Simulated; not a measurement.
# Static equation of state of SrTiO3/SrZrO3 superlattice along [001] (80 atoms)

The cell holds 80 atoms: 16 Sr, 4 Ti, 48 O and 12 Zr. Cell: a = 8.130 Å, b = 8.132 Å, c = 16.920 Å, α = 89.4°, β = 89.4°, γ = 90.0°. It derives from SrTiO3 and SrZrO3. The starting structure: Cubic perovskite lattice with in-plane constant 4.1 Å; 1 period of SrTiO3 and 3 of SrZrO3 along [001], 2 x 2 in-plane cells; the two parts stretched along z by 0.9207 and 1.0; every coordinate displaced by a Gaussian of 0.03 Å. Regions: SrTiO3, 20 atoms (4 Sr, 4 Ti and 12 O); SrZrO3, 60 atoms (12 Sr, 12 Zr and 36 O).

Calculated with an electronic-structure code: Kohn-Sham DFT, PBE, PAW (set soft_1), plane waves; cutoff 420 eV, Γ point, fermi-dirac smearing of 0.05 eV. Cell and atoms were relaxed first, to V0 = 13.981 Å³ an atom at a residual P0 = -0.016 GPa. The cell was then scaled evenly, and the atoms were relaxed at each volume.

| volume (Å³/atom) | pressure (GPa) |
| --- | --- |
| 12.583 | ? |
| 13.142 | 8.183 |
| 13.562 | 3.669 |
| 14.401 | -3.044 |
| 14.820 | -5.462 |

Task: Fit the third-order Birch–Murnaghan equation to the rows given and extrapolate to the withheld row.

**Working.**

Take the Eulerian strain f = ½[(V0/V)^(2/3) − 1] and the normalised pressure F = (P − P0) / [3f(1 + 2f)^(5/2)]. The third-order Birch–Murnaghan equation is then the line F = B0 + (3/2)B0(B′ − 4) f, so u = f and v = F.

| u = f | v = F (GPa) |
| --- | --- |
| 0.0210567 | 117.070 |
| 0.0102569 | 113.838 |
| -0.00975660 | 108.674 |
| -0.0190503 | 104.999 |

With n = 4: mean u = 6.2667e-4, mean v = 111.145, Σ(u − ū)² = 0.0010051, Σ(u − ū)(v − v̄) = 0.29356. Slope b = 0.29356 / 0.0010051 = 292.06; intercept a = v̄ − b ū = 110.96.

So B0 = a = 111 GPa and B′ = 4 + 2b/(3a) = 5.75. At the withheld volume f = 0.03638, F = a + b f = 121.6 GPa, and P = P0 + 3f(1 + 2f)^(5/2) F.

Prediction at 12.583: 15.80 GPa. The run gave 15.72 GPa, so the fit is high by 0.085 GPa (0.54 % of the value).

Among the rows given, the largest miss of the fit is at 14.820, by 0.021 GPa (0.098 % of the range of the table).

Limits: Static cells at zero temperature; the cell shape is held. The program notes that the SCF threshold of these relaxations is loose for the stress. Only the Γ point is sampled, in a cell whose shortest periodic width is 8 Å.

Wall times in the study that this comes from, which may hold more runs than are used here (PBE, Sr4Zr3TiO12, 80 atoms, k-mesh 1×1×1, cutoff 420 eV), all on 4 threads of Intel Xeon Platinum 8375C at 2.90GHz (Ice Lake), shared host:

| run | runs | wall time |
| --- | --- | --- |
| SCF and DOS | 1 | 13 s |
| relaxation of atoms | 5 | 38 to 78 s each |

[Hosts, paths, dates, database ids (printed as entryN), source tags and the programs' standing remarks are cut or masked in the printed files.]
